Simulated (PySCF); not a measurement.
Gas-phase reaction: 4 CHCl₂ + C₄H₈ (isobutene) → 4 Cl₂ + 2 C₄H₆ (butadiene)

Method: PySCF energies plus ideal-gas RRHO corrections (1 bar). † marks an energy on the PBE0/def2-TZVP geometry and frequencies; other levels use their own. CCSD(T) freezes the core. Open shells (unrestricted): CHCl₂ (multiplicity 2); the rest are closed-shell singlets. CHCl₂: computed as isolated molecules; such fragments, hydroxides, amides, oligomers or adducts are transient or little studied in the gas. CCSD(T) isn't extrapolated to the basis-set limit.

| level | ΔH°(298 K), kJ |
|---|---|
| CCSD(T)/def2-SVP† | -60 |
| PBE/def2-TZVP† | (withheld) |
| PBE0/def2-TZVP | -31 |
| ωB97M-V/def2-TZVP† | (withheld) |
| ωB97X-V/def2-TZVP† | -42 |

Task: What belongs in the gaps?

Result: 
- PBE/def2-TZVP†, ΔH°(298 K), kJ: -71
- ωB97M-V/def2-TZVP†, ΔH°(298 K), kJ: -92
